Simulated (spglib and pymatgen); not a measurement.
**Pr₂O₃ in P-3m1**

Space group P-3m1 (No. 164); a = b = 3.8894 Å, c = 6.0592 Å, α = β = 90.00°, γ = 120.00°

| atom | site | symmetry | x | y | z |
|---|---|---|---|---|---|
| Pr | 2d | 3m. | 0.3333 | 0.6667 | 0.2472 |
| O | 2d | 3m. | 0.6667 | 0.3333 | 0.3544 |
| O | 1a | -3m. | 0.0000 | 0.0000 | 0.0000 |

Question: Expand the sites to the full conventional cell.

Answer: 5 atoms, in fractional coordinates:

```tsv
atom	x	y	z
Pr	0.3333	0.6667	0.2472
Pr	0.6667	0.3333	0.7528
O	0.3333	0.6667	0.6456
O	0.6667	0.3333	0.3544
O	0.0000	0.0000	0.0000
```

Coordinates from mp-2063 of the Materials Project (computed, not measured). (spglib and pymatgen; tolerance 0.01 Å.)
